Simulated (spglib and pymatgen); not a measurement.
Cs2Zr(WO4)3 in C2

Space group C2 (No. 5); a = 12.912 Å, b = 7.452 Å, c = 7.577 Å, α = γ = 90.00°, β = 124.55°

```json
[
 {"atom": "Cs", "site": "4c", "symmetry": "1", "x": "0.3634", "y": "0.5256", "z": "0.1120"},
 {"atom": "Zr", "site": "2a", "symmetry": "2", "x": "0.0000", "y": "0.5024", "z": "0.0000"},
 {"atom": "W", "site": "4c", "symmetry": "1", "x": "0.2499", "y": "0.2523", "z": "0.5002"},
 {"atom": "W", "site": "2b", "symmetry": "2", "x": "0.5000", "y": "0.0018", "z": "0.5000"},
 {"atom": "O", "site": "4c", "symmetry": "1", "x": "0.1926", "y": "0.0005", "z": "0.4474"},
 {"atom": "O", "site": "4c", "symmetry": "1", "x": "0.0637", "y": "0.4985", "z": "0.7980"},
 {"atom": "O", "site": "4c", "symmetry": "1", "x": "0.1340", "y": "0.6963", "z": "0.2022"},
 {"atom": "O", "site": "4c", "symmetry": "1", "x": "0.1224", "y": "0.3157", "z": "0.5521"},
 {"atom": "O", "site": "4c", "symmetry": "1", "x": "0.1328", "y": "0.3043", "z": "0.2021"},
 {"atom": "O", "site": "4c", "symmetry": "1", "x": "0.3770", "y": "0.1847", "z": "0.4466"}
]
```

Problem. Expand the sites to the full conventional cell.

Solution. 36 atoms, in fractional coordinates:

```json
[
 {"atom": "Cs", "x": "0.1366", "y": "0.0256", "z": "0.8880"},
 {"atom": "Cs", "x": "0.3634", "y": "0.5256", "z": "0.1120"},
 {"atom": "Cs", "x": "0.6366", "y": "0.5256", "z": "0.8880"},
 {"atom": "Cs", "x": "0.8634", "y": "0.0256", "z": "0.1120"},
 {"atom": "Zr", "x": "0.0000", "y": "0.5024", "z": "0.0000"},
 {"atom": "Zr", "x": "0.5000", "y": "0.0024", "z": "0.0000"},
 {"atom": "W", "x": "0.2500", "y": "0.2523", "z": "0.5002"},
 {"atom": "W", "x": "0.2500", "y": "0.7523", "z": "0.4998"},
 {"atom": "W", "x": "0.7500", "y": "0.2523", "z": "0.4998"},
 {"atom": "W", "x": "0.7500", "y": "0.7523", "z": "0.5002"},
 {"atom": "W", "x": "0.0000", "y": "0.5018", "z": "0.5000"},
 {"atom": "W", "x": "0.5000", "y": "0.0018", "z": "0.5000"},
 {"atom": "O", "x": "0.1926", "y": "0.0005", "z": "0.4474"},
 {"atom": "O", "x": "0.3074", "y": "0.5005", "z": "0.5526"},
 {"atom": "O", "x": "0.6926", "y": "0.5005", "z": "0.4474"},
 {"atom": "O", "x": "0.8074", "y": "0.0005", "z": "0.5526"},
 {"atom": "O", "x": "0.0637", "y": "0.4985", "z": "0.7980"},
 {"atom": "O", "x": "0.4363", "y": "0.9985", "z": "0.2020"},
 {"atom": "O", "x": "0.5637", "y": "0.9985", "z": "0.7980"},
 {"atom": "O", "x": "0.9363", "y": "0.4985", "z": "0.2020"},
 {"atom": "O", "x": "0.1340", "y": "0.6963", "z": "0.2022"},
 {"atom": "O", "x": "0.3660", "y": "0.1963", "z": "0.7978"},
 {"atom": "O", "x": "0.6340", "y": "0.1963", "z": "0.2022"},
 {"atom": "O", "x": "0.8660", "y": "0.6963", "z": "0.7978"},
 {"atom": "O", "x": "0.1224", "y": "0.3157", "z": "0.5521"},
 {"atom": "O", "x": "0.3776", "y": "0.8157", "z": "0.4479"},
 {"atom": "O", "x": "0.6224", "y": "0.8157", "z": "0.5521"},
 {"atom": "O", "x": "0.8776", "y": "0.3157", "z": "0.4479"},
 {"atom": "O", "x": "0.1328", "y": "0.3043", "z": "0.2021"},
 {"atom": "O", "x": "0.3672", "y": "0.8043", "z": "0.7979"},
 {"atom": "O", "x": "0.6328", "y": "0.8043", "z": "0.2021"},
 {"atom": "O", "x": "0.8672", "y": "0.3043", "z": "0.7979"},
 {"atom": "O", "x": "0.1230", "y": "0.6847", "z": "0.5534"},
 {"atom": "O", "x": "0.3770", "y": "0.1847", "z": "0.4466"},
 {"atom": "O", "x": "0.6230", "y": "0.1847", "z": "0.5534"},
 {"atom": "O", "x": "0.8770", "y": "0.6847", "z": "0.4466"}
]
```

The structure is the DFT-relaxed one (GGA, GGA+U or r2SCAN) of Materials Project entry mp-1226158. Analysis: spglib and pymatgen, 0.01 Å.
